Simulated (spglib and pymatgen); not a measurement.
CsZrCuSe₃: one structure

An unreduced description of a crystal follows.

```cif
data_Cs2Cu2Se6Zr2
_chemical_formula_sum 'Cs2 Cu2 Se6 Zr2'
_space_group_name_H-M_alt 'P 1'
_space_group_IT_number 1
_cell_length_a 16.29879
_cell_length_b 13.27080
_cell_length_c 8.38488
_cell_angle_alpha 129.185
_cell_angle_beta 13.611
_cell_angle_gamma 127.885
loop_
_space_group_symop_operation_xyz
  'x, y, z'
loop_
_atom_site_label
_atom_site_type_symbol
_atom_site_fract_x
_atom_site_fract_y
_atom_site_fract_z
_atom_site_occupancy
Cs1 Cs 0.99026 0.25203 0.12053 1
Cs2 Cs 0.49796 0.75203 0.62053 1
Cu1 Cu 0.77467 0.75203 0.62053 1
Cu2 Cu 0.71355 0.25203 0.12053 1
Se1 Se 0.30425 0.25203 0.12053 1
Se2 Se 0.85601 0.94960 0.81810 1
Se3 Se 0.18397 0.75203 0.62053 1
Se4 Se 0.63221 0.44960 0.31810 1
Se5 Se 0.63221 0.05446 0.92296 1
Se6 Se 0.85601 0.55446 0.42296 1
Zr1 Zr 0.24411 0.00203 0.87053 1
Zr2 Zr 0.24411 0.50203 0.37053 1
```

### Question
Reduce this cell to its standard setting and name the space group.

### Answer
Orthorhombic, point group mmm, Pearson symbol oS24; the primitive cell holds 12 atoms. Sites, in one of the equivalent choices of origin:

Space group Cmcm (No. 63); a = 3.946 Å, b = 16.299 Å, c = 10.286 Å, α = β = γ = 90.00°

| atom | site | symmetry | x | y | z |
|---|---|---|---|---|---|
| Cs | 4c | m2m | 0.0000 | 0.2539 | 0.2500 |
| Zr | 4a | 2/m.. | 0.0000 | 0.0000 | 0.0000 |
| Cu | 4c | m2m | 0.0000 | 0.5306 | 0.2500 |
| Se | 8f | m.. | 0.0000 | 0.6119 | 0.0524 |
| Se | 4c | m2m | 0.0000 | 0.0601 | 0.7500 |

Structure: Materials Project mp-7152, relaxed with DFT. By spglib and pymatgen, symprec 0.01 Å.
